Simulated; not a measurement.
DFT, PBE, plane waves, the program's default PAW files: diamond-structure Si, atoms displaced (Si216), 216 atoms. Basis and mesh were picked for this test and aren't claimed converged.

Input for the program:
```yaml
crystal:
  lattice:
    - [16.293, 0.0, 0.0]
    - [0.0, 16.293, 0.0]
    - [0.0, 0.0, 16.293]
  atoms:
    - { symbol: Si, position: [0.002013, 0.99835, 0.999933] }
    - { symbol: Si, position: [0.080414, 0.087031, 0.081757] }
    - { symbol: Si, position: [0.999365, 0.165955, 0.167796] }
    - { symbol: Si, position: [0.081994, 0.247988, 0.250463] }
    - { symbol: Si, position: [0.168018, 0.997381, 0.165401] }
    - { symbol: Si, position: [0.253793, 0.081333, 0.247512] }
    - { symbol: Si, position: [0.169077, 0.168079, 0.002573] }
... (206 lines of coordinates left out) ...
    - { symbol: Si, position: [0.919393, 0.752153, 0.919344] }
    - { symbol: Si, position: [0.831654, 0.831288, 0.664958] }
    - { symbol: Si, position: [0.916266, 0.914673, 0.751966] }
kpoints:
  mp_grid: { grid: [1, 1, 1] }
hamiltonian:
  xc: pbe
  pseudopotentials: { kind: paw }
scf:
  occupations: { method: fixed }
output:
  forces: true
```

The program reports k-points after symmetry: 1, bands at the start: 648, electrons: 864, plane waves at Γ: 84727, cutoff (eV): 420, FFT grid: 120×120×120, symmetry operations: 1.

Machine: one whole node with four NVIDIA GB200 cards and two Grace (Neoverse V2) sockets of 72 cores, of which 136 in all may be used; each card has its host threads on the socket beside it.

Times are medians of repeated runs, from launch to exit, start-up of the cards included. No other job ran on the node; its own services took about 4 cores, and under one core (or 1.5 %) of those that a run was pinned to. Unless noted, each process is bound to its own block of adjacent cores. The times hold for this build (release build for Arm (Neoverse V2), with CUDA, one process with threads). Scratch files lie in a memory file system.

Started as
```bash
OMP_NUM_THREADS=32 DFT_TIMINGS=1 dft run --backend cuda --devices 1 --threads 32 --max-ram 600GiB --events-out run.ndjson --runs-dir run.runs --progress --plain run.yaml
```
(1 card, 32 host threads, scf.eigensolver.kind = auto (default)) it takes 1.5 s and 6 SCF iterations (all cycles of the run, searches included).

Question: What happens to the run time with scf.eigensolver.kind = davidson?

Answer: About 2.3 s (5 runs within 7 %): 1.6× as long. The largest move is in band solves (diag): 0.29 s to 1.1 s. The band solves carry the change: the iterations make 7596 against 14531 applications of H to a band, at 0.038 against 0.078 ms of diag time each. As resolved by the program: band solver band_cg against davidson. Applications of H to a band go from 7716 to 15871. Launch, exit and the like take 0.62 s of the 1.5 s. Change in the result: energy under 0.001 meV/atom, forces (largest component) 0.036 meV/Å.
